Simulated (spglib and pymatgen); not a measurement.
Total pair distribution g(r) of the ideal crystal, all pairs weighted alike, broadened by a Gaussian of σ = 0.08 Å:

(r (Å), g(r)): (2.0, 0.00); (2.1, 0.09); (2.2, 0.77); (2.3, 2.01); (2.4, 3.02); (2.5, 2.12); (2.6, 0.42); (2.7, 0.47); (2.8, 1.54); (2.9, 1.09); (3.0, 0.17); (3.1, 0.08); (3.2, 0.74); (3.3, 1.92); (3.4, 1.85); (3.5, 0.77); (3.6, 0.09); (3.7, 0.02); (3.8, 0.40); (3.9, 2.59); (4.0, 3.82); (4.1, 1.45); (4.2, 0.37); (4.3, 0.13); (4.4, 0.06); (4.5, 0.57); (4.6, 1.87); (4.7, 1.60); (4.8, 0.74); (4.9, 0.58); (5.0, 0.42); (5.1, 1.31); (5.2, 1.66); (5.3, 0.80); (5.4, 0.85); (5.5, 0.97); (5.6, 0.93); (5.7, 0.99); (5.8, 0.87); (5.9, 0.35); (6.0, 0.64)

**Question.** Pick the candidate that matches the pair distribution.
A) ZnSnP2, I-42d (No. 122), a = b = 5.6475 Å, c = 11.3243 Å, α = β = γ = 90.00°
B) Mg2ZnP2, P3m1 (No. 156), a = b = 4.0141 Å, c = 6.5439 Å, α = β = 90.00°, γ = 120.00°
C) DyTlZn, P6₃/mmc (No. 194), a = b = 4.7157 Å, c = 7.2785 Å, α = β = 90.00°, γ = 120.00°
D) Dy(ZnP)3, P6₃/mmc (No. 194), a = b = 3.9678 Å, c = 19.7742 Å, α = β = 90.00°, γ = 120.00°

**Answer.** D, Dy(ZnP)3, P6₃/mmc (No. 194), a = b = 3.9678 Å, c = 19.7742 Å, α = β = 90.00°, γ = 120.00°

Other candidates: DyTlZn, DFT-relaxed, Materials Project mp-1018680; ZnSnP2, DFT-relaxed, Materials Project mp-4175; Mg2ZnP2, DFT-relaxed, Materials Project mp-1222129.

Coordinates from mp-1213039 of the Materials Project (computed, not measured). (spglib and pymatgen; tolerance 0.01 Å.)
